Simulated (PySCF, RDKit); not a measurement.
Constitutional and geometric isomers with formula C2H2Cl2. Isolated molecules, 0 K electronic values unless said otherwise. Strings in code marks are SMILES.

Quantity: electronic energy of isomers of C2H2Cl2 relative to `Cl/C=C\Cl`, in kcal/mol. Force-field values (RDKit) are differences of steric energies, which aren't made for comparing isomers with other bonds.

Level 1: B3LYP-D3(BJ)/def2-TZVP // PBE0-D4/def2-TZVP (PySCF)
Level 2: PBE-D3(BJ)/def2-TZVP // PBE0-D4/def2-TZVP (PySCF)
Level 3: BP86/6-31G* // PBE0-D4/def2-TZVP (PySCF)
Level 4: UFF, relaxed from the DFT geometry (RDKit)

```tsv
species	level 1	level 2	level 3	level 4
`Cl/C=C/Cl`	0.55	0.67	0.30	-1.19
```
